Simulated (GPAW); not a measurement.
# V2CCl2 MXene monolayer: work function by functional and basis, part 2 of 2

Aim: the work function of both faces of V2CCl2 MXene monolayer, and its spread over functionals and bases.

GPAW 26.7.0; GPAW, PAW setups; layer in a repeated cell with vacuum, relaxation of atoms and in-plane cell (the session's first sound run).

So far, upper work function (eV): step 3 (plane waves, PBE) 4.71; step 4 (RPBE) 4.61; step 5 (GPAW, PAW setups) 4.99.

### 6. Self-consistent run: xc = "LDA"

Level of this step: GPAW, PAW setups; slab in vacuum (GPAW).

The same geometry under LDA, to see how far the functional moves the levels against the vacuum.

The input, run.py:

```python
import json
import numpy as np
from ase import Atoms
from gpaw import GPAW, PW

slab = Atoms(
    ['Cl', 'V', 'C', 'V', 'Cl'],
    positions=[
        [0.00000, 1.84650, 7.00000],
        [1.59912, 0.92324, 8.68245],
        [-0.00000, -0.00000, 9.61942],
        [0.00000, 1.84650, 10.55637],
        [1.59912, 0.92324, 12.23883]],
    cell=[[3.19822, 0.0, 0.0], [-1.59912, 2.76974, 0.0], [0.0, 0.0, 19.2388]],
    pbc=[True, True, False],
    magmoms=[0.0, 2.0, 0.0, 2.0, 0.0])

slab.calc = GPAW(mode=PW(500), xc='LDA', kpts={'size': (12, 12, 1), 'gamma': True},
                 occupations={'name': 'fermi-dirac', 'width': 0.05}, nbands='160%',
                 convergence={'density': 1e-05}, maxiter=200,
                 poissonsolver={'dipolelayer': 'xy'},
                 symmetry={'tolerance': 1e-3}, txt='slab.txt')
result = {}
energy = slab.get_potential_energy()
fermi = slab.calc.get_fermi_level()
v = slab.calc.get_electrostatic_potential().mean((0, 1)) - fermi
n = slab.calc.get_pseudo_density().mean((0, 1))
L = slab.cell[2, 2]
z = np.arange(len(v)) * L / len(v)
low, high = slab.positions[:, 2].min(), slab.positions[:, 2].max()
below, above = np.interp([low - 4.8, high + 4.8], z, v)
slopes = [np.interp(x, z, np.gradient(v, z)) for x in (low - 4.8, high + 4.8)]
eps = np.array([[slab.calc.get_eigenvalues(k, s) for k in range(len(slab.calc.get_ibz_k_points()))]
                for s in range(slab.calc.get_number_of_spins())]) - fermi
top, bottom = eps[eps < 0].max(), eps[eps > 0].min()
dipole = slab.get_dipole_moment()[2]
print(f'energy {energy:.4f} eV, Fermi level {fermi:.4f} eV, dipole {dipole:.5f} e A')
print(f'potential 4.8 A off the faces, from the Fermi level: lower {below:.4f} eV, upper {above:.4f} eV')
print(f'slope of the potential there: lower {slopes[0]:.5f}, upper {slopes[1]:.5f} eV/A')
print(f'nearest levels on the mesh: {top:.4f} and {bottom:.4f} eV')
print('magnetic moment', round(slab.get_magnetic_moment(), 3))
result.update(energy=energy, fermi=fermi, dipole=dipole, below=below, above=above, slopes=slopes, edges=[top, bottom],
              z=z.tolist(), v=v.tolist(), n=n.tolist(), positions=slab.positions.tolist(),
              forces=slab.get_forces(apply_constraint=False).tolist(), moments=slab.get_magnetic_moments().tolist())
json.dump(result, open('result.json', 'w'))
```

Started as:

```
OMP_NUM_THREADS=1 OPENBLAS_NUM_THREADS=1 python run.py
```

The program printed:

```text
energy -38.4883 eV, Fermi level 0.3659 eV, dipole 0.00038 e A
potential 4.8 A off the faces, from the Fermi level: lower 4.9668 eV, upper 4.9586 eV
slope of the potential there: lower 0.00005, upper -0.00005 eV/A
nearest levels on the mesh: -0.1296 and 0.0047 eV
magnetic moment 0.0
```

It took 2 min on 1 thread of Intel Xeon Platinum 8488C (Sapphire Rapids), shared host; peak memory 0.33 GiB.

This step gave:

```yaml
dipole_along_the_normal: 3.78e-4 e·Å
levels_nearest_the_fermi_level_on_the_mesh: -0.1296, 0.004658 eV from the Fermi level
upper_work_function: 4.959 eV
lower_work_function: 4.967 eV
```

The electrostatic potential energy of an electron (without an applied field's), less the Fermi level, planar mean oscillates, so the rows of the table below give means over windows of 1.44 Å about each position, cut where the curve ends. Its maxima inside the range that stand out by 2 % of the span (Å: eV): 7.8: -3.10, 9.2: -10.5, 10.0: -10.5, 11.4: -3.10. Its minima: 7.0: -18.9, 8.7: -14.7, 9.6: -13.5, 10.6: -14.7, 12.2: -18.9.

The electrostatic potential energy of an electron (without an applied field's), less the Fermi level, planar mean by z; means over each step:

z (Å), electrostatic potential energy of an electron (without an applied field's), less the Fermi level, planar mean (eV) and a bar from the least value:
```
     0.72        5.0 ##############################
     2.16        5.0 ##############################
     3.60        5.0 ##############################
     5.04        4.8 ##############################
     6.48       -5.9 ###########
     7.92       -7.8 ########
     9.36      -12.2 
    10.80       -9.7 ####
    12.24       -9.7 ####
    13.68        4.1 ############################
    15.12        5.0 ##############################
    16.56        5.0 ##############################
    18.00        5.0 ##############################
```

The upper face's work function is 4.959 eV, against 4.706 eV in the first plane-wave PBE run at this geometry.

### 7. Self-consistent run: xc = "revPBE"

The same geometry under revPBE, to see how far the functional moves the levels against the vacuum.

Edit run.py of step 6 so:

```diff
@@ -17,3 +17,3 @@
 
-slab.calc = GPAW(mode=PW(500), xc='LDA', kpts={'size': (12, 12, 1), 'gamma': True},
+slab.calc = GPAW(mode=PW(500), xc='revPBE', kpts={'size': (12, 12, 1), 'gamma': True},
                  occupations={'name': 'fermi-dirac', 'width': 0.05}, nbands='160%',
```

The program printed:

```text
energy -32.5197 eV, Fermi level 0.7231 eV, dipole 0.00038 e A
potential 4.8 A off the faces, from the Fermi level: lower 4.6146 eV, upper 4.6064 eV
slope of the potential there: lower 0.00004, upper -0.00004 eV/A
nearest levels on the mesh: -0.0050 and 0.0205 eV
magnetic moment -0.001
```

The job ended after 2.8 min (1 thread; peak memory 0.34 GiB).

Numbers from this step:

```
dipole along the normal                    : 3.75e-4 e·Å
levels nearest the Fermi level on the mesh : -0.005011, 0.02054 eV from the Fermi level
upper work function                        : 4.606 eV
lower work function                        : 4.615 eV
```

The electrostatic potential energy of an electron (without an applied field's), less the Fermi level, planar mean oscillates, so the rows of the table below give means over windows of 1.44 Å about each position, cut where the curve ends. Its maxima inside the range that stand out by 2 % of the span (Å: eV): 7.8: -3.51, 9.2: -10.9, 10.0: -10.9, 11.4: -3.52. Its minima: 7.0: -19.1, 8.7: -15.1, 9.6: -13.9, 10.6: -15.1, 12.2: -19.1.

The electrostatic potential energy of an electron (without an applied field's), less the Fermi level, planar mean by z; means over each step:

```
z (Å)  electrostatic potential energy of an electron (without an applied field's), less the Fermi level, planar mean (eV)
 0.72                                                                                                                4.61
 2.16                                                                                                                4.61
 3.60                                                                                                                4.61
 5.04                                                                                                                4.47
 6.48                                                                                                               -6.14
 7.92                                                                                                               -8.22
 9.36                                                                                                               -12.6
10.80                                                                                                               -10.1
12.24                                                                                                               -10.0
13.68                                                                                                                3.74
15.12                                                                                                                4.60
16.56                                                                                                                4.61
18.00                                                                                                                4.61
```

The upper face's work function is 4.606 eV, against 4.706 eV in the first plane-wave PBE run at this geometry.

### 8. Self-consistent run: xc = "vdW-DF2"

The same geometry under vdW-DF2, to see how far the functional moves the levels against the vacuum (the van der Waals functionals take revPBE setups).

Edit run.py of step 7 so:

```diff
@@ -17,3 +17,3 @@
 
-slab.calc = GPAW(mode=PW(500), xc='revPBE', kpts={'size': (12, 12, 1), 'gamma': True},
+slab.calc = GPAW(mode=PW(500), xc='vdW-DF2', kpts={'size': (12, 12, 1), 'gamma': True},
                  occupations={'name': 'fermi-dirac', 'width': 0.05}, nbands='160%',
```

The program printed:

```text
energy -185.1202 eV, Fermi level 0.2642 eV, dipole 0.00037 e A
potential 4.8 A off the faces, from the Fermi level: lower 5.2331 eV, upper 5.2249 eV
slope of the potential there: lower -0.00003, upper 0.00003 eV/A
nearest levels on the mesh: -0.0056 and 0.0299 eV
magnetic moment 0.0
```

Wall time 3.5 min (1 thread); peak memory 0.52 GiB.

Numbers from this step:

```yaml
dipole_along_the_normal: 3.73e-4 e·Å
levels_nearest_the_fermi_level_on_the_mesh: -0.005569, 0.02987 eV from the Fermi level
upper_work_function: 5.225 eV
lower_work_function: 5.233 eV
```

The upper face's work function is 5.225 eV, against 4.706 eV in the first plane-wave PBE run at this geometry.

### 9. Real-space grid: mode = "fd"

A real-space grid is a second complete basis, so it checks the plane-wave result.

Edit run.py of step 8 so:

```diff
@@ -3,3 +3,3 @@
 from ase import Atoms
-from gpaw import GPAW, PW
+from gpaw import GPAW
 
@@ -17,3 +17,3 @@
 
-slab.calc = GPAW(mode=PW(500), xc='vdW-DF2', kpts={'size': (12, 12, 1), 'gamma': True},
+slab.calc = GPAW(mode='fd', h=0.18, xc='PBE', kpts={'size': (12, 12, 1), 'gamma': True},
                  occupations={'name': 'fermi-dirac', 'width': 0.05}, nbands='160%',
```

The program printed:

```text
energy -34.2681 eV, Fermi level -4.7113 eV, dipole 0.00035 e A
potential 4.8 A off the faces, from the Fermi level: lower 4.7154 eV, upper 4.7072 eV
slope of the potential there: lower -0.00002, upper 0.00002 eV/A
nearest levels on the mesh: -0.0030 and 0.0198 eV
magnetic moment 0.001
```

Wall time 8.5 min (1 thread); peak memory 0.97 GiB.

Numbers from this step:

- dipole along the normal: 3.49e-4 e·Å
- levels nearest the Fermi level on the mesh: -0.003046, 0.01981 eV from the Fermi level
- upper work function: 4.707 eV
- lower work function: 4.715 eV

The electrostatic potential energy of an electron (without an applied field's), less the Fermi level, planar mean oscillates, so the rows of the table below give means over windows of 1.51 Å about each position, cut where the curve ends. Its maxima inside the range that stand out by 2 % of the span (Å: eV): 7.7: -3.48, 9.3: -10.8, 10.0: -10.8, 11.5: -3.48. Its minima: 7.0: -19.0, 8.7: -15.1, 9.6: -13.8, 10.5: -15.1, 12.2: -19.0.

The electrostatic potential energy of an electron (without an applied field's), less the Fermi level, planar mean by z; means over each step:

z (Å), electrostatic potential energy of an electron (without an applied field's), less the Fermi level, planar mean (eV) and a bar from the least value:
```
     0.76        4.7 ##############################
     2.27        4.7 ##############################
     3.78        4.7 ##############################
     5.29        4.3 #############################
     6.80       -8.7 ######
     8.31       -9.3 #####
     9.82      -12.4 
    11.33       -8.5 #######
    12.84       -5.0 #############
    14.35        4.6 ##############################
    15.86        4.7 ##############################
    17.37        4.7 ##############################
    18.88        4.7 ##############################
```

The upper face's work function is 4.707 eV, against 4.706 eV in the first plane-wave PBE run at this geometry.

### 10. Atomic orbitals: mode = "lcao"

Atom-centred orbitals end a few angstrom from the surface, which tests how much the density's tail matters.

Edit run.py of step 9 so:

```diff
@@ -17,4 +17,4 @@
 
-slab.calc = GPAW(mode='fd', h=0.18, xc='PBE', kpts={'size': (12, 12, 1), 'gamma': True},
-                 occupations={'name': 'fermi-dirac', 'width': 0.05}, nbands='160%',
+slab.calc = GPAW(mode='lcao', basis='dzp', h=0.18, xc='PBE', kpts={'size': (12, 12, 1), 'gamma': True},
+                 occupations={'name': 'fermi-dirac', 'width': 0.05}, nbands='120%',
                  convergence={'density': 1e-05}, maxiter=200,
```

The program printed:

```text
energy -32.9606 eV, Fermi level -4.7339 eV, dipole 0.00035 e A
potential 4.8 A off the faces, from the Fermi level: lower 4.7380 eV, upper 4.7298 eV
slope of the potential there: lower -0.00000, upper -0.00000 eV/A
nearest levels on the mesh: -0.0008 and 0.0144 eV
magnetic moment -0.003
```

It took 11 min on 1 thread; peak memory 0.32 GiB.

Numbers from this step:

| Quantity | Value |
| --- | --- |
| dipole along the normal | 3.50e-4 e·Å |
| levels nearest the Fermi level on the mesh | -7.58e-4, 0.01445 eV from the Fermi level |
| upper work function | 4.730 eV |
| lower work function | 4.738 eV |
| site moments | -1.34e-5, -0.001173, 6.82e-5, -0.001173, -1.34e-5 μB |

The electrostatic potential energy of an electron (without an applied field's), less the Fermi level, planar mean oscillates, so the rows of the table below give means over windows of 1.51 Å about each position, cut where the curve ends. Its maxima inside the range that stand out by 2 % of the span (Å: eV): 7.7: -3.53, 9.3: -10.9, 10.0: -10.9, 11.5: -3.53. Its minima: 7.0: -19.0, 8.7: -15.1, 9.6: -14.0, 10.5: -15.1, 12.2: -19.0.

Electrostatic potential energy of an electron (without an applied field's), less the Fermi level, planar mean against z; means over each step:

z (Å), electrostatic potential energy of an electron (without an applied field's), less the Fermi level, planar mean (eV) and a bar from the least value:
```
     0.76        4.7 ##############################
     2.27        4.7 ##############################
     3.78        4.7 ##############################
     5.29        4.4 #############################
     6.80       -8.7 #######
     8.31       -9.4 ######
     9.82      -12.5 
    11.33       -8.5 #######
    12.84       -5.0 #############
    14.35        4.6 ##############################
    15.86        4.7 ##############################
    17.37        4.7 ##############################
    18.88        4.7 ##############################
```

The upper face's work function is 4.730 eV, against 4.706 eV in the first plane-wave PBE run at this geometry.

### 11. Cost and result by level

Times are for 1 thread of Intel Xeon Platinum 8488C (Sapphire Rapids), shared host. The runs compared:

```
no.         run  upper work function (eV)  lower work function (eV)     time  memory (GiB)
  1          pw                     4.706                     4.714  2.9 min          0.34
  2        RPBE                     4.611                     4.619  3.1 min          0.34
  3  optPBE vdW                     4.991                     5.000  2.6 min          0.52
  4         LDA                     4.959                     4.967    2 min          0.33
  5      revPBE                     4.606                     4.615  2.8 min          0.34
  6     vdW DF2                     5.225                     5.233  3.5 min          0.52
  7          fd                     4.707                     4.715  8.5 min          0.97
  8        lcao                     4.730                     4.738   11 min          0.32
```

### 12. Side by side

Results and costs are gathered.

This step: comparison of work functions, dipole and cost (GPAW 26.7.0).

Ladder, by row:

```
      step  code  work function, upper (eV)  work function, lower (eV)  dipole (e Å)  wall time (s)  peak memory (GiB)  threads
        pw  GPAW                      4.706                      4.714       3.76e-4          173.9               0.34        1
      RPBE  GPAW                      4.611                      4.619       3.75e-4          188.4               0.34        1
optPBE-vdW  GPAW                      4.991                          5       3.74e-4          155.6               0.52        1
       LDA  GPAW                      4.959                      4.967       3.78e-4          117.9               0.33        1
    revPBE  GPAW                      4.606                      4.615       3.75e-4          169.4               0.34        1
   vdW-DF2  GPAW                      5.225                      5.233       3.73e-4          212.6               0.52        1
        fd  GPAW                      4.707                      4.715       3.49e-4          507.6               0.97        1
      lcao  GPAW                       4.73                      4.738       3.50e-4          664.4               0.32        1
```

### 13. A changed run

One more run, with changed settings.

This step: GPAW, PAW setups; slab in vacuum (GPAW 26.7.0).

Edit run.py of step 10 so:

```diff
@@ -3,3 +3,3 @@
 from ase import Atoms
-from gpaw import GPAW
+from gpaw import GPAW, PW
 
@@ -17,5 +17,5 @@
 
-slab.calc = GPAW(mode='lcao', basis='dzp', h=0.18, xc='PBE', kpts={'size': (12, 12, 1), 'gamma': True},
-                 occupations={'name': 'fermi-dirac', 'width': 0.05}, nbands='120%',
-                 convergence={'density': 1e-05}, maxiter=200,
+slab.calc = GPAW(mode=PW(500), xc='PBE', kpts={'size': (12, 12, 1), 'gamma': True},
+                 occupations={'name': 'fermi-dirac', 'width': 0.05}, nbands='160%',
+                 convergence={'density': 1e-05}, maxiter=6,
                  poissonsolver={'dipolelayer': 'xy'},
```

The program printed:

```text
gpaw.KohnShamConvergenceError
```

The job ended after 52 s (1 thread; peak memory 0.34 GiB).

No converged result was reached; the numbers in the log don't describe the system.

The fault put into the input: too few SCF iterations (maxiter = 6).

### 14. Outcome

```json
{
  "work function, upper and lower face": "4.706 and 4.714 eV",
  "dipole along the normal": "3.8e-4 e Å"
}
```

**Reading.** With plane waves and PBE the work function is 4.71 eV on the upper face and 4.71 eV on the lower. Over the sound runs of the table the upper face's work function spans 4.606 (revPBE) to 5.225 eV (vdW-DF2). The starting lattice was a guess from atomic radii; the relaxation moved it by 6 %. The small printed dipole stands for a step of -7.7 meV from the lower to the upper face, and the probes find -8.2 meV; values this small are near the numerical noise of both. One magnetic start was tried; another order may lie lower. The layer's cell and atoms come from the relaxation; spin-orbit coupling and temperature are left out.

[Logs are printed without paths, hosts, clocks, repeated set-up lines and the standing remarks that a program may print on its own settings, such as how far it seeks lower states.]

[Hosts, paths, dates, database ids (printed as entryN), source tags and the programs' standing remarks are cut or masked in the printed files.]
